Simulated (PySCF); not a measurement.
Proton-shift isomers of CC(=O)CC#N. Gas-phase values, no solvent. One relaxed conformer stands for each flexible species; it need not be the lowest. Strings in code marks are SMILES.

The HOMO–LUMO gap from two functionals at the same geometries (CAM-B3LYP-D3(BJ)/def2-TZVP), both in PySCF: PBE-D3(BJ)/def2-TZVP and TPSSh-D3(BJ)/def2-TZVP. 

```csv
species,TPSSh-D3(BJ)/def2-TZVP (eV)
`CC(=O)CC#N`,5.45
`OC(=C)CC#N`,6.26
`C/C(O)=C/C#N`,5.38
`C/C(O)=C\C#N`,5.34
```

What does PBE-D3(BJ)/def2-TZVP give for each?


- `CC(=O)CC#N`: 4.12
- `OC(=C)CC#N`: 5.17
- `C/C(O)=C/C#N`: 4.40
- `C/C(O)=C\C#N`: 4.37
Over these rows, drawn at random from the members with no instability flagged (it was tested for open shells, ions and some series alone), PBE minus TPSSh-D3(BJ): mean -1.10 eV, from -1.33 eV to -0.98 eV.
